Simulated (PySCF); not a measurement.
Gas-phase reaction: 2 B3N3Cl3H3 + 3 H2 → 2 borazine + 6 Cl

Method: PySCF energies (xtb for GFN2) plus ideal-gas RRHO corrections (1 bar). † marks an energy on the PBE0/def2-TZVP geometry and frequencies; other levels use their own. MP2 freezes the core. Open shells (unrestricted): Cl (multiplicity 2, electronic degeneracy 6); the rest are closed-shell singlets. GFN2 has no spin-polarisation term. Spin-orbit splitting is ignored; it lowers the true energy and changes the entropy of Cl. B3LYP is the form with VWN-RPA correlation. MP2 isn't extrapolated to the basis-set limit; its ΔH°(298 K) is 1719.2 kJ in def2-SVP and 1807.8 kJ in def2-TZVPP. The harmonic model lacks anharmonicity and excited electronic states, which grow with temperature; levels with a mode under 35 cm⁻¹ are left out. Soft modes under 120 cm⁻¹ make the harmonic entropy rough for B3N3Cl3H3.

```csv
level,"ΔE electronic, kJ","ΔH°(298 K), kJ","ΔS°(298 K), J/K","ΔG°(600 K), kJ"
B3LYP/def2-TZVP†,1588,1623,430,1371
BLYP/def2-TZVP†,1583,1617,430,1365
GFN2-xTB,1385,1432,417,1187
HF/def2-TZVP†,1181,1216,430,963
M06-2X/def2-TZVP†,1712,1747,430,1494
MP2/def2-TZVPP†,1773,1808,430,1555
PBE/def2-SVP,1774,1808,426,1557
r2SCAN/def2-TZVP†,1736,1771,430,1518
LDA/def2-TZVP†,2009,2043,430,1791
```
ΔH° is lowest at HF/def2-TZVP† and highest at LDA/def2-TZVP†. No reference value is set beside these.
